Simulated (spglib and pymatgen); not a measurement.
Space group P4/nmm, origin choice 1 (No. 129); a = b = 4.0116 Å, c = 6.5354 Å, α = β = γ = 90.00°

```tsv
atom	site	symmetry	x	y	z
Mg	2c	4mm	0.0000	0.5000	0.1639
Mn	2b	-4m2	0.5000	0.5000	0.5000
Ge	2c	4mm	0.5000	0.0000	0.2545
```

How many optical modes are there at Γ, of which symmetry, and which show in IR and Raman spectra?

Point group 4/mmm, 6 atoms in the primitive cell, 18 modes. Γ = 2A1g + B1g + 3Eg + 3A2u + 3Eu. Acoustic: A2u + Eu. IR active: 2A2u + 2Eu. Raman active: 2A1g + B1g + 3Eg. Silent: none. (Labels as in phonopy's character tables, standard setting.)

Coordinates from mp-20354 of the Materials Project (computed, not measured). Analysis: spglib and pymatgen, 0.01 Å.
